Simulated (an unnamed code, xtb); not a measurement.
One start relaxed at several levels (xtb for GFN2-xTB, else the unnamed code in def2-TZVP; the unnamed code runs restricted): [C4H9Si]+ (intended: bonds 1 C–C, 9 C–H, 3 C–Si), flat 2D drawing taken as the geometry.

```xyz
14

C     -0.1905    -1.8261     1.8202
C     -0.9749    -0.5407     0.9506
Si    -0.1063     0.3378    -0.2732
C     -0.8908     1.6232    -1.1429
C      1.5468    -0.0693    -0.6274
H     -0.7288    -2.3704     2.5786
H      0.8373    -2.0791     1.6000
H     -2.0071    -0.2865     1.1718
H     -1.3818     2.4278    -1.6872
H      0.0220     1.7938    -1.7141
H     -1.8034     1.4526    -0.5718
H      2.5840    -0.3246    -0.8497
H      1.5773     0.7136    -1.3849
H      1.5164    -0.8522     0.1300
```
Charge +1, spin multiplicity 1.

Bonds are judged by distance (1.2 times the sum of covalent radii, 1.32 for bridging hydrogen, 1.5 where pieces are held stiffly; atoms across a flat four-ring of two O, N, S or halogen bridges, and doubly bridged s-block atoms, are not joined).

```
level     first stationary point  lowering from it (kcal/mol)  final structure  point group  C–C bonds (Å)  C–Si bonds (Å)   C–H bonds (Å)  lowest mode (cm⁻¹)  rough cost (core-s, shared machine)
--------  ----------------------  ---------------------------  ---------------  -----------  -------------  --------------  --------------  ------------------  -----------------------------------
GFN2-xTB                 minimum                          0.0       same bonds           C1          1.334  1.868 to 1.880  1.078 to 1.091                  22                                    -
PBE                      minimum                          0.0       same bonds           C1          1.352  1.815 to 1.838  1.093 to 1.106                  34                                  800
PBE0                     minimum                          0.0       same bonds           C1            [?]             [?]             [?]                  42                                 2000
```

**Question.** Estimate the withheld PBE0 entries.

**Answer.** 
- PBE0, C–C bonds (Å): 1.342
- PBE0, C–Si bonds (Å): 1.803 to 1.827
- PBE0, C–H bonds (Å): 1.086 to 1.099

The run left the plane of its flat start without a push: numerical noise or an electronic solution of lower symmetry broke it.
